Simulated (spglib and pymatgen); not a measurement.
AlCu3: cubic, a = 3.6374 Å, b = 3.6374 Å, c = 3.6374 Å, α = 90.00°, β = 90.00°, γ = 90.00°.

Task: Give the spacings of the planes (2 1 -1) and (-1 2 -1) and the angle between them.

Result: d(2 1 -1) = 1.485 Å, d(-1 2 -1) = 1.485 Å, angle between normals 80.4°; both lie in the zone [135].

Task: Give the spacings of the planes (113) and (1 2 -1) and the angle between them.

Result: d(113) = 1.097 Å, d(1 2 -1) = 1.485 Å, angle between normals 90.0°; both lie in the zone [-7 4 1].

Task: Give the spacings of the planes (3 -1 2) and (1 -1 0) and the angle between them.

Result: d(3 -1 2) = 0.972 Å, d(1 -1 0) = 2.572 Å, angle between normals 40.9°; both lie in the zone [1 1 -1].

The structure is the DFT-relaxed one (GGA, GGA+U or r2SCAN) of Materials Project entry mp-1008555. (spglib and pymatgen; tolerance 0.01 Å.)
